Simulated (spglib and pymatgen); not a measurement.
Simulated powder pattern, Cu Kα1, λ = 1.54056 Å (kinematic, ideal powder, no thermal factors, no anomalous dispersion; the 14 strongest lines at most, above 1 %, up to 2θ = 90°):

```
2θ (°)  I/Imax (%)
------  ----------
16.39           34
24.39           13
32.66           12
33.13           31
33.95          8.8
36.75          100
46.86           27
47.21           11
49.97          8.8
58.59           25
61.57           23
78.17           11
80.28           21
88.08          9.3
```

Question: Pick the candidate that matches the pattern.
(A) LaB2Pt2C, I4/mmm (No. 139), a = b = 3.8988 Å, c = 10.7878 Å, α = β = γ = 90.00°
(B) PrB2Pt2C, I4/mmm (No. 139), a = b = 3.8743 Å, c = 10.8069 Å, α = β = γ = 90.00°
(C) PrNi2B2C, I4/mmm (No. 139), a = b = 3.7133 Å, c = 9.9198 Å, α = β = γ = 90.00°
(D) PrB2Rh2C, I4/mmm (No. 139), a = b = 3.8926 Å, c = 10.2796 Å, α = β = γ = 90.00°

Answer: B, PrB2Pt2C, I4/mmm (No. 139), a = b = 3.8743 Å, c = 10.8069 Å, α = β = γ = 90.00°

Other candidates: LaB2Pt2C, DFT-relaxed, Materials Project mp-9219; PrNi2B2C, DFT-relaxed, Materials Project mp-6140; PrB2Rh2C, DFT-relaxed, Materials Project mp-568924.

Structure: Materials Project mp-12986, relaxed with DFT. By spglib and pymatgen, symprec 0.01 Å.
